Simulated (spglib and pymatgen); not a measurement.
# GdCrGeO5: one structure

Space group Pbam (No. 55); a = 7.511 Å, b = 8.540 Å, c = 5.845 Å, α = β = γ = 90.00°

```
atom  site  symmetry       x       y       z
----  ----  --------  ------  ------  ------
Gd      4h       ..m  0.3572  0.3266  0.5000
Cr      4f       ..2  0.0000  0.5000  0.2483
Ge      4g       ..m  0.1166  0.1439  0.0000
O       8i         1  0.1095  0.2827  0.2470
O       4g       ..m  0.3415  0.0799  0.0000
O       4h       ..m  0.3335  0.0561  0.5000
O       4e       ..2  0.0000  0.0000  0.2094
```

Primitive lattice vectors (Å):
```
7.5113  0.0000  0.0000
0.0000  8.5400  0.0000
0.0000  0.0000  5.8447
```

Q: Give the reciprocal lattice vectors (with 2π) and the volume of the Brillouin zone.

A: rows in 1/Å:
```
0.8365  0.0000  0.0000
0.0000  0.7357  0.0000
0.0000  0.0000  1.0750
```

Zone volume 0.6616 Å⁻³.

Q: How many irreducible k-points remain of a Γ-centred 3×3×4 mesh, with time reversal?

A: 12 of 36.

The structure is the DFT-relaxed one (GGA, GGA+U or r2SCAN) of Materials Project entry mp-1212488. Analysis: spglib and pymatgen, 0.01 Å.
